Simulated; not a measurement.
# Direct or indirect: SiC (F-43m)

```cif
data_structure
_symmetry_space_group_name_H-M 'P 1'
_symmetry_Int_Tables_number 1
_cell_length_a 3.0816
_cell_length_b 3.0816
_cell_length_c 3.0816
_cell_angle_alpha 60.000
_cell_angle_beta 60.000
_cell_angle_gamma 60.000
_cell_volume 20.69
loop_
_atom_site_label
_atom_site_type_symbol
_atom_site_fract_x
_atom_site_fract_y
_atom_site_fract_z
_atom_site_occupancy
Si1 Si 0.00000 0.00000 0.00000 1
C1 C 0.75000 0.75000 0.75000 1
```

Method: PBE, independent particles, without spin-orbit coupling, line width 0.1 eV (Gaussian). The band structure gives a fundamental gap of 1.36 eV. The spectrum of vertical transitions near the edge:

| E (eV) | Im ε, E ∥ xyz |
| --- | --- |
| 0.90 | 0.00 |
| 1.08 | 0.00 |
| 1.26 | 0.00 |
| 1.44 | 0.00 |
| 1.62 | 0.00 |
| 1.80 | 0.00 |
| 1.98 | 0.00 |
| 2.16 | 0.00 |
| 2.34 | 0.00 |
| 2.52 | 0.00 |
| 2.70 | 0.00 |
| 2.88 | 0.00 |
| 3.06 | 0.00 |
| 3.24 | 0.00 |
| 3.42 | 0.00 |
| 3.60 | 0.00 |
| 3.78 | 0.00 |
| 3.96 | 0.00 |
| 4.14 | 0.00 |
| 4.32 | 0.00 |
| 4.50 | 0.21 |
| 4.68 | 1.52 |
| 4.86 | 2.50 |
| 5.04 | 3.32 |
| 5.22 | 4.23 |
| 5.40 | 5.34 |
| 5.58 | 6.73 |
| 5.76 | 8.38 |

Is the gap direct or indirect, and about where do vertical transitions set in?

Indirect, by the band path, whose least direct gap is 4.55 eV. The curves fit this: they stay near zero above 1.36 eV and rise only from about 4.5 eV, though a forbidden direct transition would look alike. Lines are broadened by 0.1 eV, which spreads the edge, and phonons, which would give weak absorption from the fundamental gap up, are left out.

What the underlying runs cost (PBE, SiC, 2 atoms, k-mesh 9×9×9, cutoff 420 eV), all on 4 threads of Intel Xeon at 2.70GHz, shared host:

| run | dense mesh | wall time |
| --- | --- | --- |
| SCF and bands | – | 0.87 s |
| SCF and optical response | 10×10×10 | 2.7 s |

[Logs are printed without paths, hosts, clocks, repeated set-up lines and the standing remarks that a program may print on its own settings, such as how far it seeks lower states.]
